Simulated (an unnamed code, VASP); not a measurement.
# H2C5 (armchair C ribbon N=5 H edges) in two plane-wave programs

Aim: how closely do two programs agree when they are given the same cell, functional and k mesh? Of the first pair: The structure shown is the start of the unnamed-code relaxation below; VASP solves that cell, so the two are compared at the walk's first step.

Program: the unnamed code. Level of theory: plane waves, with VASP 6.6.1 beside it; PBE. Results are calculated unless marked as measured.

## Step 1: Starting point

The cell holds 14 atoms: 10 C and 4 H. Cell: a = 13.772 Å, b = 7.000 Å, c = 4.260 Å, α = 90.0°, β = 90.0°, γ = 90.0°. Vacuum lies along a and b. The structure's axis is c.

## Step 2: unnamed code: relaxation, PBE

The unnamed code runs on its default PAW (the set named soft_2) files.

The two programs are compared at the cell with which this relaxation starts, whose forces are those of its first step.

input.yaml reads:

```yaml
crystal:
  lattice:
    - [13.772, 0.0, 0.0]
    - [0.0, 7.0, 0.0]
    - [0.0, 0.0, 4.26]
  atoms:
    - { symbol: C, position: [0.321423699, 0.5, 0.0] }
    - { symbol: C, position: [0.500011569, 0.5, 0.0] }
    - { symbol: C, position: [0.678599439, 0.5, 0.0] }
    - { symbol: C, position: [0.321423699, 0.5, 0.333333333] }
    - { symbol: C, position: [0.500011569, 0.5, 0.333333333] }
    - { symbol: C, position: [0.678599439, 0.5, 0.333333333] }
    - { symbol: H, position: [0.254138832, 0.5, 0.458920188] }
    - { symbol: H, position: [0.745884306, 0.5, 0.458920188] }
    - { symbol: C, position: [0.410717634, 0.5, 0.5] }
    - { symbol: C, position: [0.589305504, 0.5, 0.5] }
    - { symbol: C, position: [0.410717634, 0.5, 0.833333333] }
    - { symbol: C, position: [0.589305504, 0.5, 0.833333333] }
    - { symbol: H, position: [0.254138832, 0.5, 0.874413146] }
    - { symbol: H, position: [0.745884306, 0.5, 0.874413146] }
kpoints:
  mp_grid: { grid: [1, 1, 19] }
scf:
  occupations: { method: fermi_dirac, width: 0.05 }
hamiltonian:
  xc: pbe
relax:
  cell: { fix: [a, b, alpha, beta, gamma] }
  max_steps: 45
  f_tol: 0.03
```

On the command line:

```bash
> dft run input.yaml --threads 4 --pin off --max-ram 16384MiB --backend cpu --events-out ev --progress --plain --runs-dir out
```

Numbers of over 12 decimals in the logs are rounded to 6 here.

The log of the run:

```text
Engine: dft, aarch64-unknown-linux-gnu
Pseudopotentials: kind: paw
Pseudopotential: C, paw, valence charge 4, recommended cutoff 420 eV (normal), C.paw
Pseudopotential: H, paw, valence charge 1, recommended cutoff 420 eV (normal), H.paw
Functional definition: PBE
  parameter kappa = 0.804
  parameter beta = 0.066725
  exchange = pbe_x(kappa = kappa, mu = beta*pi^2/3)
  correlation = pbe_c(beta = beta)
Crystal: 14 atoms, lattice volume = 410.681 Å³
Basis set: ecut = 420 eV, 8035 PW (Γ), exchange–correlation on 192×96×60 points (8 copies of the dense FFT grid, shifted against one another)
Bands: 36, of which v1, the nominal top of the filled ones, is band 22 counted from 1 (21 counted from 0)
Symmetry: 8 space group operations
Space group: Pmmm (ITA 47), of the structure as read, at distance tolerance 7.4e-5 Å
k-points: 10 of 19
Non-local potential: C, projectors of the file, l = 0: 2, l = 1: 2, l = 2: 1
Non-local potential: H, projectors of the file, l = 0: 2, l = 1: 1
PAW form: soft (Blöchl's): semilocal exchange-correlation on the pseudo side does not see the compensation charge
PAW one-centre angular grid: C, 110 points (default); XC on 64 Gauss nodes
PAW one-centre angular grid: H, 110 points (default); XC on 64 Gauss nodes
Initial density: superposition of atomic densities (neutral atoms: chi_scale 0, normalization atom), corrected by the library's trained network
Initial wavefunctions: pseudopotential atomic-orbital guess
Functional: x = pbe(κ = 0.804, μ = 0.219515), c = pbe(β = 0.066725)
SCF iter   1: F=—  HF=-2572.377046 eV  |F-HF|=—  |Δ(HF+E_count)|=         —  Δρ=2.53e-3  dr2=8.85e-2  ethr=1.77e-3  ⟨swp⟩=7.6  Hψ=1984  notcnv=0  defer=34
preconditioner: auto → Resta (q_TF=auto, 1.880 Å⁻¹)  ε∞=1.8  [insulator: Δε(μ)=0.339 eV  Ē_g=13.812 eV  σ=0.050 eV  W_gap=0.93  n_scr=50 (ndim 8)  ℏωp=12.2 eV  f_vac=0.653  D(μ)=0.13/eV (n_scr^D=0)  ε∞_Penn≈1.8  vacuum switching on, ρ_ref=1.4e-2 e/Å³]
SCF iter   2: F=—  HF=-2572.357492 eV  |F-HF|=—  |Δ(HF+E_count)|=   1.96e-2  Δρ=1.79e-3  dr2=1.60e-2  ethr=2.01e-4  ⟨swp⟩=2.3  Hψ=610  notcnv=0  defer=82
SCF iter   3: F=—  HF=-2572.355109 eV  |F-HF|=—  |Δ(HF+E_count)|=   2.38e-3  Δρ=7.51e-4  dr2=2.46e-3  ethr=3.63e-5  ⟨swp⟩=2.0  Hψ=491  notcnv=0  defer=82
SCF iter   4: F=—  HF=-2572.355824 eV  |F-HF|=—  |Δ(HF+E_count)|=   7.15e-4  Δρ=2.38e-4  dr2=2.78e-4  ethr=5.58e-6  ⟨swp⟩=3.0  Hψ=548  notcnv=0  defer=82
SCF iter   5: F=—  HF=-2572.356100 eV  |F-HF|=—  |Δ(HF+E_count)|=   2.76e-4  Δρ=5.70e-5  dr2=1.43e-5  ethr=6.31e-7  ⟨swp⟩=2.1  Hψ=480  notcnv=0  defer=82
SCF iter   6: F=—  HF=-2572.356206 eV  |F-HF|=—  |Δ(HF+E_count)|=   1.06e-4  Δρ=1.87e-5  dr2=1.18e-6  ethr=3.25e-8  ⟨swp⟩=2.0  Hψ=611  notcnv=0  defer=82
SCF iter   7: F=-2572.356206 eV  HF=-2572.356206 eV  |F-HF|=5.70e-8  |Δ(HF+E_count)|=   2.13e-7  Δρ=3.93e-6  dr2=3.01e-8  ethr=2.27e-10  ⟨swp⟩=3.4  Hψ=1293  notcnv=0
SCF 1 converged in 7 iterations: F = -2572.356206 eV  dr2 = 3.01e-8
  greatest PAW one-centre occupation: 0.674 electrons in one spin orbital (limit 2), on the C atom at site 4 (counted from 0), in its partial waves of l = 0
relax step   1: F+E_penalty+E_count = -2572.35620646 eV  Δ(F+E_penalty+E_count) = +0.000e0 eV  max|allowed force component| = 2.483e0 eV/Å  Δτ_max = 0.0000 Å  P = +0.366 GPa  Ω = 410.681 Å³  fix = [a, b, alpha, beta, gamma]  reactions: a +0.381, b +0.093 GPa  (7 SCF iters, dr2 threshold 1.00e-7 eV, accepted)
[...]
relax step   2: F+E_penalty+E_count = -2572.55901125 eV  Δ(F+E_penalty+E_count) = -2.028e-1 eV  max|allowed force component| = 7.556e-1 eV/Å  Δτ_max = 0.0522 Å  P = +0.086 GPa  Ω = 415.189 Å³  energy of the carried Pulay correction = -3.885e-3 eV  fix = [a, b, alpha, beta, gamma]  reactions: a +0.360, b +0.081 GPa  (6 SCF iters, dr2 threshold 1.40e-6 eV, accepted)
[...]
relax step   3: F+E_penalty+E_count = -2572.57495735 eV  Δ(F+E_penalty+E_count) = -1.595e-2 eV  max|allowed force component| = 4.850e-2 eV/Å  Δτ_max = 0.0148 Å  P = +0.061 GPa  Ω = 415.630 Å³  energy of the carried Pulay correction = -4.264e-3 eV  fix = [a, b, alpha, beta, gamma]  reactions: a -0.005, b +0.079 GPa  (5 SCF iters, dr2 threshold 1.40e-6 eV, accepted)
[...]
relax step   4: F+E_penalty+E_count = -2572.57508866 eV  Δ(F+E_penalty+E_count) = -1.313e-4 eV  max|allowed force component| = 1.887e-2 eV/Å  Δτ_max = 0.0016 Å  P = +0.020 GPa  Ω = 415.754 Å³  energy of the carried Pulay correction = -4.370e-3 eV  fix = [a, b, alpha, beta, gamma]  reactions: a -0.010, b +0.079 GPa  (4 SCF iters, dr2 threshold 1.47e-7 eV, accepted)
[...]
relax step   5: F+E_penalty+E_count = -2572.57961874 eV  Δ(F+E_penalty+E_count) = -4.530e-3 eV  max|allowed force component| = 1.817e-2 eV/Å  Δτ_max = 0.0000 Å  P = +0.032 GPa  Ω = 415.754 Å³  fix = [a, b, alpha, beta, gamma]  reactions: a -0.011, b +0.099 GPa  stress off target by 7.79e-3 GPa on what of the cell is left free  SCF on the basis re-selected at this cell (its energy is not comparable with the rows above)  (6 SCF iters)
basis re-selected at this cell: Δ(F+E_penalty+E_count) = -4.530e-3 eV, ΔP = +0.012 GPa vs the last step (what re-selecting the basis moved, of the pressure what is left beyond the Pulay correction that the steps carried, after the strain that the cell walked since its last selection, with what the two solves' SCF thresholds leave and, on support functions, any second-order correction that the steps lacked; it is no m [...]
SCF converged after 6 iterations
Free energy (F): -2572.579619 eV
Harris-Foulkes:  -2572.579619 eV  (|F-HF|=1.77e-9)
Internal energy: -2572.578681 eV  (E = F + TS)
E sigma→0 (E₀):  -2572.579150 eV
Entropy (-TS):   -0.000937 eV (-0.067 meV/atom)
Fermi energy:    -1.355587 eV
--- Per-component energies (eV) ---
  E_band       = -444.305334
  E_kinetic    = 960.439254
  E_local      = -7790.187688  (includes V_loc(G=0)·N_el)
  E_nonlocal   = 280.097010
  E_hartree    = 3407.182523
  E_xc         = -514.410616
  E_vxc        = -638.326961  (∫ρ·V_xc dr)
  E_paw        = -995.594193  (= ΣΔE_a)
  E_vpaw       = -70.686817  (= ΣTr[D̂ρ^β])
  E_aug_tail   = -0.005419  (compensation charges beyond the density's cutoff)
  E_ewald      = 2079.900447
  E_smearing   = -0.000937  (= −TS)
  E_closure    = 0.000000  (closes the sum)
  Σ components = -2572.579619   (vs F -2572.579619, Δ=0.00e0)
--- Forces (eV/Å), atoms counted from 1 ---
  atom   1  C     -0.00860625    -0.00000000     0.01816618
  atom   2  C      0.00000000     0.00000000    -0.00865072
  atom   3  C      0.00860625     0.00000000     0.01816618
  atom   4  C     -0.00860625    -0.00000000    -0.01816618
  atom   5  C     -0.00000000    -0.00000000     0.00865072
  atom   6  C      0.00860625     0.00000000    -0.01816618
  atom   7  H      0.00550601    -0.00000000     0.00387589
  atom   8  H     -0.00550601     0.00000000     0.00387589
  atom   9  C      0.00584578     0.00000000     0.00480960
  atom  10  C     -0.00584578    -0.00000000     0.00480960
  atom  11  C      0.00584578     0.00000000    -0.00480960
  atom  12  C     -0.00584578    -0.00000000    -0.00480960
  atom  13  H      0.00550601    -0.00000000    -0.00387589
  atom  14  H     -0.00550601     0.00000000    -0.00387589
  max |Σ_I F_I| component: 1.17e-17 eV/Å
--- Stress (GPa, compression-positive) ---
       -0.010605       0.000000       0.000000
        0.000000       0.099327      -0.000000
        0.000000      -0.000000       0.007794
  P = ⅓ Tr σ = 0.0322 GPa (0.322 kbar)
--- Relaxed structure (4 steps of the walk, 4 accepted, 1 SCFs on fresh bases) ---
  F+E_penalty+E_count = -2572.57961874 eV   max|allowed force component| = 1.817e-2 eV/Å   (the final SCF, on the basis selected at the relaxed cell)
  cell:  # Å, volume = 415.7545 Å³
    - [13.772, 0.0, 0.0]
    - [0.0, 7.0, 0.0]
    - [0.0, 0.0, 4.312627]
  atoms:
    - { symbol: C, position: [0.323001, 0.5, 0.00768378] }
    - { symbol: C, position: [0.500012, 0.5, -0.000221605] }
    - { symbol: C, position: [0.677022, 0.5, 0.00768378] }
    - { symbol: C, position: [0.323001, 0.5, 0.325650] }
    - { symbol: C, position: [0.500012, 0.5, 0.333555] }
    - { symbol: C, position: [0.677022, 0.5, 0.325650] }
    - { symbol: H, position: [0.253261, 0.5, 0.444181] }
    - { symbol: H, position: [0.746762, 0.5, 0.444181] }
    - { symbol: C, position: [0.410344, 0.5, 0.500129] }
    - { symbol: C, position: [0.589679, 0.5, 0.500129] }
    - { symbol: C, position: [0.410344, 0.5, 0.833204] }
    - { symbol: C, position: [0.589679, 0.5, 0.833204] }
    - { symbol: H, position: [0.253261, 0.5, 0.889153] }
    - { symbol: H, position: [0.746762, 0.5, 0.889153] }
```

Wall time 9.9 s (4 threads of Arm Neoverse V1, shared host); peak memory 0.75 GiB.

## Step 3: VASP: single point, PBE, start cell, pair 1

The same cell, functional, mesh and smearing now go to VASP, with its own data sets.

Lines of VASP's logs that name or quote its potential files are left out.

INCAR reads:

```
SYSTEM = H2C5
PREC = Accurate
ENCUT = 520
EDIFF = 1E-06
NELM = 120
ISMEAR = -1
SIGMA = 0.05
LREAL = .FALSE.
ALGO = Normal
GGA = PE
NBANDS = 36
LORBIT = 11
LWAVE = .FALSE.
LCHARG = .FALSE.
ISIF = 2
LASPH = .TRUE.
GGA_COMPAT = .FALSE.
EFERMI = MIDGAP
KPAR = 4
```

POSCAR reads:

```
H2C5
1.0
   13.7720000000      0.0000000000      0.0000000000
    0.0000000000      7.0000000000      0.0000000000
    0.0000000000      0.0000000000      4.2600000000
C H
10 4
Direct
    0.3214236857      0.5000000000      0.0000000000
    0.5000115452      0.5000000000      0.0000000000
    0.6785994046      0.5000000000      0.0000000000
    0.3214236857      0.5000000000      0.3333333333
    0.5000115452      0.5000000000      0.3333333333
    0.6785994046      0.5000000000      0.3333333333
    0.4107176155      0.5000000000      0.5000000000
    0.5893054749      0.5000000000      0.5000000000
    0.4107176155      0.5000000000      0.8333333333
    0.5893054749      0.5000000000      0.8333333333
    0.2541388324      0.5000000000      0.4589201878
    0.7458843305      0.5000000000      0.4589201878
    0.2541388324      0.5000000000      0.8744131455
    0.7458843305      0.5000000000      0.8744131455
```

KPOINTS reads:

```
Automatic mesh
0
Gamma
1 1 19
0 0 0
```

PAW data sets: C and H (PBE family, release 64).

On the command line:

```bash
> mpirun -np 4 vasp_std
```

The log of the run:

```text
[banner, memory and clock lines left out]
running    4 mpi-ranks, on    1 nodes
 distrk:  each k-point on    1 cores,    4 groups
 distr:  one band on    1 cores,    1 groups

 POSCAR found type information on POSCAR C H
 POSCAR found :  2 types and      14 ions
 LDA part: xc-table for (Slater+PW92), standard interpolation
 POSCAR, INCAR and KPOINTS ok, starting setup
 FFT: planning ... GRIDC
 FFT: planning ... GRID_SOFT
 FFT: planning ... GRID
 WAVECAR not read
 entering main loop
       N       E                     dE             d eps       ncg     rms          rms(c)
DAV:   1     0.333448188726E+03    0.33345E+03   -0.16630E+04   720   0.934E+02
DAV:   2    -0.575776280196E+02   -0.39103E+03   -0.36969E+03  1052   0.223E+02
DAV:   3    -0.112489078381E+03   -0.54911E+02   -0.54632E+02   848   0.897E+01
DAV:   4    -0.114127425940E+03   -0.16383E+01   -0.16339E+01   992   0.195E+01
DAV:   5    -0.114170192056E+03   -0.42766E-01   -0.42724E-01  1020   0.287E+00    0.158E+01
DAV:   6    -0.107632761784E+03    0.65374E+01   -0.68494E+00   944   0.103E+01    0.899E+00
DAV:   7    -0.105337675331E+03    0.22951E+01   -0.65117E+00   912   0.101E+01    0.283E+00
DAV:   8    -0.105251788760E+03    0.85887E-01   -0.26216E-01   924   0.221E+00    0.674E-01
DAV:   9    -0.105232340906E+03    0.19448E-01   -0.27236E-02   924   0.826E-01    0.254E-01
DAV:  10    -0.105231725228E+03    0.61568E-03   -0.85538E-03   852   0.427E-01    0.130E-01
DAV:  11    -0.105233041786E+03   -0.13166E-02   -0.46100E-03   868   0.286E-01    0.870E-02
DAV:  12    -0.105234316032E+03   -0.12742E-02   -0.25490E-03   744   0.196E-01    0.332E-02
DAV:  13    -0.105237356058E+03   -0.30400E-02   -0.25087E-04   868   0.734E-02    0.227E-02
DAV:  14    -0.105239357497E+03   -0.20014E-02   -0.19006E-04   936   0.534E-02    0.121E-02
DAV:  15    -0.105239769156E+03   -0.41166E-03   -0.60402E-05   852   0.303E-02    0.636E-03
DAV:  16    -0.105239998799E+03   -0.22964E-03   -0.36600E-05   768   0.209E-02    0.305E-03
DAV:  17    -0.105240013284E+03   -0.14485E-04   -0.17795E-06   804   0.651E-03    0.104E-03
DAV:  18    -0.105240022954E+03   -0.96703E-05   -0.89760E-07   668   0.376E-03    0.745E-04
DAV:  19    -0.105240026504E+03   -0.35492E-05   -0.29709E-07   684   0.198E-03    0.267E-04
DAV:  20    -0.105240028679E+03   -0.21750E-05   -0.16744E-07   612   0.126E-03    0.936E-05
DAV:  21    -0.105240029044E+03   -0.36542E-06   -0.25282E-08   560   0.588E-04
   1 F= -.10524003E+03 E0= -.10523930E+03  d E =-.145421E-02
```

Parts of OUTCAR (step 3):

```text
ion  position               nearest neighbor table
   1  0.321  0.500  0.000-  13 1.07   9 1.42   4 1.42
   2  0.500  0.500  0.000-  10 1.42   9 1.42   5 1.42
   3  0.679  0.500  0.000-  14 1.07  10 1.42   6 1.42
   4  0.321  0.500  0.333-  11 1.07   7 1.42   1 1.42
   5  0.500  0.500  0.333-   8 1.42   7 1.42   2 1.42
   6  0.679  0.500  0.333-  12 1.07   8 1.42   3 1.42
   7  0.411  0.500  0.500-   5 1.42   4 1.42   9 1.42
   8  0.589  0.500  0.500-   5 1.42   6 1.42  10 1.42
   9  0.411  0.500  0.833-   2 1.42   1 1.42   7 1.42
  10  0.589  0.500  0.833-   2 1.42   3 1.42   8 1.42
  11  0.254  0.500  0.459-   4 1.07
  12  0.746  0.500  0.459-   6 1.07
  13  0.254  0.500  0.874-   1 1.07
  14  0.746  0.500  0.874-   3 1.07

  LATTYP: Found a simple orthorhombic cell.
 ALAT       =     4.2600000000
 B/A-ratio  =     1.6431924883
 C/A-ratio  =     3.2328638498

 Subroutine GETGRP returns: Found  8 space group operations
 (whereof  2 operations were pure point group operations)

The static configuration has the point symmetry C_1h.
 The point group associated with its full space group is D_2h.

 Found     10 irreducible k-points:

   k-points           NKPTS =     10   k-points in BZ     NKDIM =     10   number of bands    NBANDS=     36

   dimension x,y,z NGX =   108 NGY =   54 NGZ =   32
   dimension x,y,z NGXF=   216 NGYF=  108 NGZF=   64

   ENCUT  =  520.0 eV  38.22 Ry    6.18 a.u.  25.61 13.02  7.92*2*pi/ulx,y,z

   NELECT =      44.0000    total number of electrons

 k-points in reciprocal lattice and weights: Automatic mesh
   0.00000000  0.00000000  0.00000000       0.053
   0.00000000  0.00000000  0.05263158       0.105
   0.00000000  0.00000000  0.10526316       0.105
   0.00000000  0.00000000  0.15789474       0.105
   0.00000000  0.00000000  0.21052632       0.105
   0.00000000  0.00000000  0.26315789       0.105
   0.00000000  0.00000000  0.31578947       0.105
   0.00000000  0.00000000  0.36842105       0.105
   0.00000000  0.00000000  0.42105263       0.105
   0.00000000  0.00000000  0.47368421       0.105

 average (electrostatic) potential at core
       1 -56.9488       2 -57.1737       3 -56.9487       4 -56.9488       5 -57.1737
       6 -56.9487       7 -57.1547       8 -57.1546       9 -57.1547      10 -57.1546
      11 -40.6087      12 -40.6086      13 -40.6086      14 -40.6085

 E-fermi :  -1.8006

 k-point     1 :       0.0000    0.0000    0.0000
  band No.  band energies     occupation
    ...
     18      -5.6040      2.00000
     19      -5.3561      2.00000
     20      -4.5904      2.00000
     21      -3.4573      2.00000
     22      -1.9743      1.93989
     23      -1.6267      0.05996
     24      -0.3670      0.00000
     25       0.8489      0.00000
     26       1.1376      0.00000
     27       1.5767      0.00000
    ...

 k-point     2 :       0.0000    0.0000    0.0526
  band No.  band energies     occupation
    ...
     18      -5.6206      2.00000
     19      -5.3938      2.00000
     20      -4.5811      2.00000
     21      -3.5763      2.00000
     22      -2.2394      1.99969
     23      -1.3728      0.00038
     24      -0.2325      0.00000
     25       0.8706      0.00000
     26       1.0989      0.00000
     27       1.5990      0.00000
    ...

 k-point     3 :       0.0000    0.0000    0.1053
  band No.  band energies     occupation
    ...
     18      -5.6804      2.00000
     19      -5.5034      2.00000
     20      -4.5539      2.00000
     21      -3.8834      2.00000
     22      -2.6327      2.00000
     23      -1.0112      0.00000
     24       0.1201      0.00000
     25       0.9359      0.00000
     26       0.9892      0.00000
     27       1.6657      0.00000
    ...

  Total        1.2705432      0.1805841      1.9059182      0.0000000      0.0000000      0.0000000
  in kB        4.9567313      0.7045074      7.4355001      0.0000000      0.0000000      0.0000000
  external PRESSURE =       4.3655796 kB  Pullay stress =       0.0000000 kB

  energy-cutoff  :      520.00
  volume of cell :      410.68
      direct lattice vectors                 reciprocal lattice vectors
    13.772000000  0.000000000  0.000000000     0.072611095  0.000000000  0.000000000
     0.000000000  7.000000000  0.000000000     0.000000000  0.142857143  0.000000000
     0.000000000  0.000000000  4.260000000     0.000000000  0.000000000  0.234741784

 POSITION                                       TOTAL-FORCE (eV/Angst)
 -----------------------------------------------------------------------------------
      4.42665      3.50000      0.00000         0.850250      0.000000      2.467527
      6.88616      3.50000      0.00000        -0.000000     -0.000000      0.045726
      9.34567      3.50000      0.00000        -0.850250     -0.000000      2.467527
      4.42665      3.50000      1.42000         0.850250      0.000000     -2.467527
      6.88616      3.50000      1.42000        -0.000000     -0.000000     -0.045726
      9.34567      3.50000      1.42000        -0.850250      0.000000     -2.467527
      5.65640      3.50000      2.13000        -0.485369     -0.000000     -0.254728
      8.11592      3.50000      2.13000         0.485369     -0.000000     -0.254728
      5.65640      3.50000      3.55000        -0.485369     -0.000000      0.254728
      8.11592      3.50000      3.55000         0.485369     -0.000000      0.254728
      3.50000      3.50000      1.95500        -0.544621     -0.000000      0.075769
     10.27232      3.50000      1.95500         0.544621     -0.000000      0.075769
      3.50000      3.50000      3.72500        -0.544621     -0.000000     -0.075769
     10.27232      3.50000      3.72500         0.544621     -0.000000     -0.075769
 -----------------------------------------------------------------------------------
    total drift:                                0.001518     -0.000000      0.000048

  FREE ENERGIE OF THE ION-ELECTRON SYSTEM (eV)
  ---------------------------------------------------
  free  energy   TOTEN  =      -105.2400290441 eV

  energy  without entropy=     -105.2385748365  energy(sigma->0) =     -105.23930194

 total charge
# of ion       s       p       d       tot
------------------------------------------
    1        0.864   1.755   0.000   2.618
    2        0.865   1.793   0.000   2.659
    3        0.864   1.755   0.000   2.618
    4        0.864   1.755   0.000   2.618
    5        0.865   1.793   0.000   2.659
    6        0.864   1.755   0.000   2.618
    7        0.865   1.789   0.000   2.654
    8        0.865   1.789   0.000   2.654
    9        0.865   1.789   0.000   2.654
   10        0.865   1.789   0.000   2.654
   11        0.666   0.051   0.000   0.717
   12        0.666   0.051   0.000   0.717
   13        0.666   0.051   0.000   0.717
   14        0.666   0.051   0.000   0.717
--------------------------------------------------
tot         11.308  17.967   0.000  29.276

[... 3 further parts left out ...]
```

(Continued in part 2 of 2.)

[Lines on the potential files, build, host, timing and source positions are cut from VASP's logs without a mark.]

[Logs are printed without paths, hosts, clocks, repeated set-up lines and the standing remarks that a program may print on its own settings, such as how far it seeks lower states.]

[Hosts, paths, dates, database ids (printed as entryN), source tags and the programs' standing remarks are cut or masked in the printed files.]

[VASP runs that did not converge can be left out without a line of their own.]
